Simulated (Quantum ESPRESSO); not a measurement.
Field gradients of KRb2TlF6 from PBE PAW (JTH datasets; density from pw.x of a modified build of Quantum ESPRESSO, gradients reconstructed from it by a script), 22.5 Ha, k-mesh 4×4×4 through Γ:

```
KRb2TlF6
1.0
    0.00000     4.64034     4.64034
    4.64034     0.00000     4.64034
    4.64034     4.64034     0.00000
K Rb Tl F
1 2 1 6
Direct
  0.50000   0.50000   0.50000
  0.75000   0.75000   0.75000
  0.25000   0.25000   0.25000
  0.00000   0.00000   0.00000
  0.76705   0.23295   0.23295
  0.23295   0.76705   0.76705
  0.23295   0.76705   0.23295
  0.76705   0.23295   0.76705
  0.23295   0.23295   0.76705
  0.76705   0.76705   0.23295
```
Geometry: a computed entry of the Materials Project; it was not checked against measured cells. It is KRb2TlF6 in Fm-3m; whether this form has been observed was not checked. Stability against distortions was not tested. Forces on the atoms reach 0.18 eV/Å at this level.

Vzz is the sum of three terms, each taken along its main axis: the smooth valence density, the ions (nucleus and frozen core) with the augmentation charges of all other spheres, and the all-electron minus smooth density in the atom's own sphere. The split hangs on the datasets.  Cores are frozen. Against all-electron runs on small test molecules, this scheme's |Vzz| missed by −6 to +4 % (−29 % in KF) on F.

```json
[
 {"site": "F (atoms 5, 6, 7, 8, 9, 10)", "smooth valence density": "-0.098", "ions and other spheres": "0.260", "own sphere": "…", "Vzz (a.u.)": "…"}
]
```

Complete the blanks.


- F (atoms 5, 6, 7, 8, 9, 10), own sphere: 0.718
- F (atoms 5, 6, 7, 8, 9, 10), Vzz (a.u.): 0.879
